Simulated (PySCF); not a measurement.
Gas-phase reaction: Br2 + SiH2 = SiH2Br2

Computed with PySCF and rigid-rotor harmonic-oscillator thermochemistry at 1 bar. The comparison is the NASA 1993 polynomial table, which mixes measured and estimated data. † marks an energy on the PBE0/def2-TZVP geometry and frequencies. All species are closed-shell singlets. B3LYP is the form with VWN-RPA correlation. Br: all electrons, no relativistic terms. The table's entry may be an old estimate for SiH2, SiH2Br2 (not checked at source).

B3LYP/def2-TZVP† gives ΔH°(298 K) = -465.8 kJ.

**Question.** What does PBE0/def2-QZVP† give, and where does the table lie?

**Answer.** PBE0/def2-QZVP†: -497.2 kJ. Table: -466.6 kJ.
